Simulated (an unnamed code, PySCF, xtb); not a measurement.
Breaking a bond: AlC (cation, charge +1), lowest triplet found (which spin is the ground state isn't settled by this scan).

- GFN1-xTB (xtb)
- UKS-B3LYP/LANL2DZ = unrestricted B3LYP/LANL2DZ, with its core potentials past Ne (PySCF)
- CASSCF(6,8)/aug-cc-pVDZ (unnamed code)
- FCI = full CI/aug-cc-pVDZ, frozen core (unnamed code)

Energies relative to the lowest point of each curve between 1.63 and 2.22 Å, where full CI is lowest, in kJ/mol:

```tsv
R / Å	GFN1-xTB	UKS-B3LYP/LANL2DZ	CASSCF(6,8)
1.43	420.9	450.9	449.2
1.54	181.0	237.4	232.8
1.63	79.2	130.6	124.4
1.70	35.5	76.8	70.0
1.81	4.6	27.4	21.3
1.87	0.0	13.1	8.1
1.93	0.7	4.8	1.6
1.99	5.1	0.9	0.0
2.03	9.4	0.0	1.0
2.15	26.4	2.4	9.8
2.22	37.7	5.6	17.0
```

Problem. Predict the corresponding FCI column.

Solution. 1.43: 450.6; 1.54: 236.0; 1.63: 128.4; 1.70: 74.1; 1.81: 24.6; 1.87: 10.7; 1.93: 3.1; 1.99: 0.1; 2.03: 0.0; 2.15: 5.3; 2.22: 10.3 (kJ/mol).

The scan ran from 1.43 to 6.71 Å; beyond the distances shown full CI changes its symmetry label. The unrestricted determinant behind UKS-B3LYP/LANL2DZ is spin-contaminated at 1.43 to 2.22 Å (<S²> up to 2.7, against 2.00 for a pure triplet). Also computed but left out beside FCI, since their determinant holds another spin at the minimum (<S²> over 0.7 above the pure value): UHF, UMP2, UCCSD, UCCSD(T), UCCSDT, UCCSDT(Q).
